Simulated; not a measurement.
**A self-consistent single point of GaCuSe₂ (I-42d, 8 atoms in the cell) with the unnamed code**

Method of the run: PBE, PAW files (plane waves; the unnamed code).

This input was run:

Input for the unnamed code:
```yaml
crystal:
  lattice:
    - [-2.800530, 2.800530, 5.553503]
    - [2.800530, -2.800530, 5.553503]
    - [2.800530, 2.800530, -5.553503]
  atoms:
    - { symbol: Ga, position_ang: [2.800530, 0.000000, 2.776752] }
    - { symbol: Ga, position_ang: [0.000000, 0.000000, 5.553503] }
    - { symbol: Cu, position_ang: [0.000000, 2.800530, 2.776752] }
    - { symbol: Cu, position_ang: [0.000000, 0.000000, 0.000000] }
    - { symbol: Se, position_ang: [1.400265, 1.379093, -1.388376] }
    - { symbol: Se, position_ang: [1.379093, 4.200795, 1.388376] }
    - { symbol: Se, position_ang: [1.400265, 1.421437, 4.165127] }
    - { symbol: Se, position_ang: [1.421437, -1.400265, 6.941879] }
basis:
  ecutwfc: 30.9 Ry
kpoints:
  mp_grid:
    grid: [4, 4, 4]
hamiltonian:
  xc: pbe
  pseudopotentials:
    paw: { folder: ./paw }
    kind: paw
scf:
  occupations:
    method: gaussian
    width: 0.0073 Ry
output:
  forces: true
  eigenvalues: true
  stress: true
```

Output, abridged:

```
WARN dft: RAYON_NUM_THREADS=1 ignored (pool sized by the plan → 1); use --threads N
Pseudopotentials: kind: paw
Pseudopotential: Ga, paw, valence charge 13
Pseudopotential: Cu, paw, valence charge 19
Pseudopotential: Se, paw, valence charge 16
Crystal: 8 atoms, lattice volume = 174.224 Å³
Basis set: ecut = 420.4159175005146 eV, 3451 PW (Γ), exchange–correlation on 96×96×96 points (8 copies of the dense FFT grid, shifted against one another)
Bands: 77, of which v1, the nominal top of the filled ones, is band 64 counted from 1 (63 counted from 0)
Symmetry: 8 space group operations
Space group: I-42d (ITA 122), of the structure as read, at distance tolerance 5.6e-5 Å
k-points: 13 of 64 (time reversal used)
Initial density: superposition of atomic densities (chi_scale 0.1, normalization cell, long waves kept (reshape's long-wave potential 0.00 eV rms))
Initial wavefunctions: pseudopotential atomic-orbital guess
Eigensolver: davidson
Functional: x = pbe(κ = 0.804, μ = 0.2195149727645171), c = pbe(β = 0.06672455060314922)
SCF iter   1: F=—  HF=-42697.635102 eV  |F-HF|=—  |Δ(HF+E_count)|=         —  Δρ=5.64e-2  dr2=4.05e0  ethr=3.10e-3  ⟨swp⟩=5.7  Hψ=3234  notcnv=0  defer=8
all-band conjugate gradients solve this SCF's bands
preconditioner: auto → Resta (q_TF=auto, 2.592 Å⁻¹)
SCF iter   2: F=—  HF=-42696.914928 eV  |F-HF|=—  |Δ(HF+E_count)|=   7.20e-1  Δρ=4.51e-2  dr2=1.90e0  ethr=3.10e-3  ⟨swp⟩=2.5  Hψ=1715  notcnv=0  defer=88
preconditioner: auto → Kerker (q_TF=auto, 2.592 Å⁻¹)
SCF iter   3: F=—  HF=-42696.731884 eV  |F-HF|=—  |Δ(HF+E_count)|=   1.83e-1  Δρ=2.40e-2  dr2=7.80e-1  ethr=1.49e-3  ⟨swp⟩=2.0  Hψ=2070  notcnv=0  defer=88
SCF iter   4: F=—  HF=-42696.529974 eV  |F-HF|=—  |Δ(HF+E_count)|=   2.02e-1  Δρ=9.01e-3  dr2=1.04e-1  ethr=6.09e-4  ⟨swp⟩=2.1  Hψ=1360  notcnv=0  defer=88
SCF iter   5: F=—  HF=-42696.526872 eV  |F-HF|=—  |Δ(HF+E_count)|=   3.10e-3  Δρ=3.75e-3  dr2=2.03e-2  ethr=8.13e-5  ⟨swp⟩=2.0  Hψ=1499  notcnv=0  defer=88
SCF iter   6: F=—  HF=-42696.522869 eV  |F-HF|=—  |Δ(HF+E_count)|=   4.00e-3  Δρ=1.72e-3  dr2=6.52e-3  ethr=1.58e-5  ⟨swp⟩=2.0  Hψ=1381  notcnv=0  defer=88
SCF iter   7: F=—  HF=-42696.526305 eV  |F-HF|=—  |Δ(HF+E_count)|=   3.44e-3  Δρ=8.66e-4  dr2=1.66e-3  ethr=5.09e-6  ⟨swp⟩=2.0  Hψ=1628  notcnv=0  defer=88
SCF iter   8: F=—  HF=-42696.526719 eV  |F-HF|=—  |Δ(HF+E_count)|=   4.15e-4  Δρ=5.67e-4  dr2=2.95e-4  ethr=1.30e-6  ⟨swp⟩=2.0  Hψ=1642  notcnv=0  defer=88
SCF iter   9: F=—  HF=-42696.527055 eV  |F-HF|=—  |Δ(HF+E_count)|=   3.36e-4  Δρ=1.89e-4  dr2=6.14e-5  ethr=2.30e-7  ⟨swp⟩=2.0  Hψ=1252  notcnv=0  defer=88
SCF iter  10: F=—  HF=-42696.527044 eV  |F-HF|=—  |Δ(HF+E_count)|=   1.06e-5  Δρ=5.68e-5  dr2=3.55e-6  ethr=4.80e-8  ⟨swp⟩=2.0  Hψ=1270  notcnv=0  defer=88
SCF iter  11: F=—  HF=-42696.527048 eV  |F-HF|=—  |Δ(HF+E_count)|=   3.48e-6  Δρ=8.78e-6  dr2=1.14e-7  ethr=2.77e-9  ⟨swp⟩=2.0  Hψ=1746  notcnv=0  defer=88
SCF iter  12: F=-42696.527048 eV  HF=-42696.527048 eV  |F-HF|=2.82e-8  |Δ(HF+E_count)|=   1.09e-7  Δρ=7.51e-6  dr2=8.54e-8  ethr=7.81e-11  ⟨swp⟩=10.1  Hψ=4953  notcnv=0
SCF 1 converged in 12 iterations: F = -42696.527048 eV  dr2 = 8.54e-8
SCF converged after 12 iterations
Free energy (F): -42696.527048 eV
Harris-Foulkes:  -42696.527048 eV  (|F-HF|=2.82e-8)
Internal energy: -42696.526255 eV  (E = F + TS)
E sigma→0 (E₀):  -42696.526652 eV
Entropy (-TS):   -0.000793 eV (-0.099 meV/atom)
Fermi energy:    8.630729 eV
--- Per-component energies (eV) ---
  E_band       = -2656.716235
  E_kinetic    = 1189.605529
  E_local      = -25716.773047  (includes V_loc(G=0)·N_el)
  E_nonlocal   = 192.782989
  E_hartree    = 12697.989531
  E_xc         = -603.520104
  E_vxc        = -649.695382  (∫ρ·V_xc dr)
  E_paw        = -16144.419186  (= ΣΔE_a)
  E_vpaw       = -3068.644373  (= ΣTr[D̂ρ^β])
  E_aug_tail   = 0.000081  (compensation charges beyond the density's cutoff)
  E_ewald      = -14312.192048
  E_smearing   = -0.000793  (= −TS)
  E_closure    = -0.000000  (closes the sum)
  Σ components = -42696.527048   (vs F -42696.527048, Δ=0.00e0)
--- Forces (eV/Å), atoms counted from 1 ---
  atom   1  Ga    -0.00000000     0.00000000     0.00000000
  atom   2  Ga    -0.00000000    -0.00000000     0.00000000
  atom   3  Cu    -0.00000000     0.00000000    -0.00000000
  atom   4  Cu    -0.00000000     0.00000000     0.00000000
  atom   5  Se     0.00000000    -0.15875272     0.00000000
  atom   6  Se    -0.15875272     0.00000000     0.00000000
  atom   7  Se     0.00000000     0.15875272     0.00000000
  atom   8  Se     0.15875272    -0.00000000     0.00000000
  max |Σ_I F_I| component: 2.82e-17 eV/Å
--- Stress (GPa, compression-positive) ---
        2.661120       0.000000       0.000000
        0.000000       2.661120       0.000000
        0.000000      -0.000000       2.587090
  P = ⅓ Tr σ = 2.6364 GPa (26.364 kbar)
  The stress holds the Pulay correction. Without it, at fixed plane waves, as pw.x and ABINIT print it: P = 2.5862 GPa
--- Band table (eV; the first three rows and the last of 13) ---
  k-point 0: bands = ["-103.2009", "-103.2009", "-60.6148", "-60.6147", "-60.5932", "-60.5932", "-60.5932", "-60.5932", "-39.5322", "-39.5321", "-39.5321", "-39.5321", "-39.5301", "-39.5299", "-39.5297", "-39.5297", "-39.4743", "-39.4742", [...]
  k-point 1: bands = ["-103.2009", "-103.2008", "-60.6148", "-60.6147", "-60.5932", "-60.5932", "-60.5932", "-60.5932", "-39.5322", "-39.5322", "-39.5321", "-39.5321", "-39.5300", "-39.5299", "-39.5298", "-39.5298", "-39.4743", "-39.4742", [...]
  k-point 2: bands = ["-103.2009", "-103.2009", "-60.6148", "-60.6148", "-60.5932", "-60.5932", "-60.5932", "-60.5932", "-39.5322", "-39.5322", "-39.5321", "-39.5321", "-39.5299", "-39.5299", "-39.5298", "-39.5298", "-39.4742", "-39.4742", [...]
  k-point 12: bands = ["-103.2009", "-103.2009", "-60.6148", "-60.6148", "-60.5932", "-60.5932", "-60.5932", "-60.5932", "-39.5322", "-39.5322", "-39.5321", "-39.5321", "-39.5300", "-39.5300", "-39.5297", "-39.5297", "-39.4742", "-39.4742", [...]
```

The run converged in 12 iterations.

The starting cell comes from a database of computed structures (which also holds hypothetical and non-ambient phases and stackings), without a prior relaxation at this level. Its lattice was rescaled by a random factor within 2.5 % of one. Spin polarisation is off. The unnamed code's pressure includes its estimate of the finite-basis (Pulay) stress. A gap is left out here, as mesh or smearing make it unsure.
